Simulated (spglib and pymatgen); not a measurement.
```yaml
crystal:
  lattice:
    - [0.00000, 4.23369, 4.23369]
    - [4.23369, 0.00000, 4.23369]
    - [4.23369, 4.23369, 0.00000]
  atoms:
    - { symbol: Ba, position: [0.75000, 0.75000, 0.75000] }
    - { symbol: Ba, position: [0.25000, 0.25000, 0.25000] }
    - { symbol: Y, position: [0.50000, 0.50000, 0.50000] }
    - { symbol: Os, position: [0.00000, 0.00000, 0.00000] }
    - { symbol: O, position: [0.76502, 0.76502, 0.23498] }
    - { symbol: O, position: [0.23498, 0.23498, 0.76502] }
    - { symbol: O, position: [0.23498, 0.76502, 0.76502] }
    - { symbol: O, position: [0.76502, 0.23498, 0.23498] }
    - { symbol: O, position: [0.76502, 0.23498, 0.76502] }
    - { symbol: O, position: [0.23498, 0.76502, 0.23498] }
```

Compute the reciprocal basis b1, b2, b3 (a_i·b_j = 2π δ_ij).

rows in 1/Å:
```
-0.7420   0.7420   0.7420
 0.7420  -0.7420   0.7420
 0.7420   0.7420  -0.7420
```

Zone volume 1.634 Å⁻³.

Reduce the Γ-centred 5×5×5 Monkhorst–Pack mesh by symmetry and time reversal: how many points are left?

10 of 125.

Which high-symmetry points and path would a band plot use?

One answer among several that fit: the path of Hinuma et al. (seekpath, lattice type cF2): Γ–X, X–U, K–Γ, Γ–L, L–W, W–X.

```
point      k1      k2      k3
-----  ------  ------  ------
Γ      0.0000  0.0000  0.0000
X      0.5000  0.0000  0.5000
U      0.6250  0.2500  0.6250
K      0.3750  0.3750  0.7500
L      0.5000  0.5000  0.5000
W      0.5000  0.2500  0.7500
```

Structure: Materials Project mp-1078303, relaxed with DFT. Analysis: spglib and pymatgen, 0.01 Å.
